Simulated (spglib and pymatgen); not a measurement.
## YbAgSn in P-6m2

Space group P-6m2 (No. 187); a = 4.8207 Å, b = 4.8207 Å, c = 10.8890 Å, α = 90.00°, β = 90.00°, γ = 120.00°

```csv
atom,site,symmetry,x,y,z
Yb,1e,-6m2,0.6667,0.3333,0.0000
Yb,2i,3m.,0.6667,0.3333,0.3322
Ag,2g,3m.,0.0000,0.0000,0.1940
Ag,1d,-6m2,0.3333,0.6667,0.5000
Sn,2h,3m.,0.3333,0.6667,0.1454
Sn,1b,-6m2,0.0000,0.0000,0.5000
```

All Sn atoms are moved by 0.15 Å along [111], the rest is kept.

What space group results, and how do the sites split?

Triclinic, point group 1 (order 1, from 12), Pearson symbol aP9. (No energy is implied.) Sites in one of the equivalent settings:

Space group P1 (No. 1); a = 4.821 Å, b = 4.821 Å, c = 10.889 Å, α = 90.00°, β = 90.00°, γ = 120.00°

```csv
atom,site,symmetry,x,y,z
Yb,1a,1,0.6667,0.3333,0.0000
Yb,1a,1,0.6667,0.3333,0.6678
Yb,1a,1,0.6667,0.3333,0.3322
Ag,1a,1,0.0000,0.0000,0.8060
Ag,1a,1,0.0000,0.0000,0.1939
Ag,1a,1,0.3333,0.6667,0.5000
Sn,1a,1,0.3459,0.6793,0.8672
Sn,1a,1,0.3459,0.6793,0.1580
Sn,1a,1,0.0126,0.0126,0.5126
```

Coordinates from mp-11069 of the Materials Project (computed, not measured). Analysis: spglib and pymatgen, 0.01 Å.
